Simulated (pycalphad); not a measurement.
All values are pycalphad results on the COST 507 light-alloy database (1999) (1 atm), not direct measurements. No gas phase is included, though pure Mg would boil below 1550 K. The data set is of 1999 and partly superseded. Not assessed as a whole: an extrapolation from subsystems, which can miss ternary compounds. Phase fractions are per mole of atoms.

Problem. Give the equilibrium state of Mg-10.56Cr-1.069Al-2.759Cu (wt.%) at 750 K.

Solution. 
```
T = 750.00 K, P = 101325 Pa, N = 1 mol of atoms
G = -31256 J/mol, H = 11691 J/mol, S = 57.26 J/(mol K)  (SER reference)
chemical potentials (J/mol): Mg -30836, Cr -25949, Al -66249, Cu -58205
phase             fraction      x(Mg)      x(Cr)      x(Al)      x(Cu)
HCP_A3              0.9038     0.9990    2.3e-05    0.00054    0.00044
BCC_A2              0.0632   8.59e-05     0.8431     0.1568   2.57e-14
CUMG2               0.0330     0.6667       none       none     0.3333
```

Problem. Give the equilibrium state of Mg-10.56Cr-1.069Al-2.759Cu (wt.%) at 1550 K.

Solution. liquid, fraction 0.944, with 0.22 Cr, 0.75 Al, 3.1 Cu wt.%; bcc, fraction 0.056, with 96.3 Cr, 3.7 Al, <0.01 Cu wt.%.

Database names, with the compositions (at.%) that they take in these runs: CUMG2: Mg 67 Cu 33. BCC_A2 is bcc; HCP_A3 is hcp. An entry "none" or "no" means that the model of the phase leaves that element out.
